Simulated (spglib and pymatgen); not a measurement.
# SrTi(PO$_{4}$)$_{2}$ structure problem

SrTi(PO4)2: monoclinic, a = 8.1581 Å, b = 5.2687 Å, c = 7.4558 Å, α = 90.00°, β = 93.23°, γ = 90.00°.

Give the spacings of the planes (032) and (203) and the angle between them.

d(032) = 1.588 Å, d(203) = 2.068 Å, angle between normals 68.4°; both lie in the zone [9 4 -6].

Give the spacings of the planes (0 3 -1) and (-1 2 1) and the angle between them.

d(0 3 -1) = 1.709 Å, d(-1 2 1) = 2.388 Å, angle between normals 35.7°; both lie in the zone [513].

Compute d for (133) and (3 -1 1) and their interplanar angle.

d(133) = 1.404 Å, d(3 -1 1) = 2.263 Å, angle between normals 89.9°; both lie in the zone [3 4 -5].

Structure: Materials Project mp-1208614, relaxed with DFT. By spglib and pymatgen, symprec 0.01 Å.
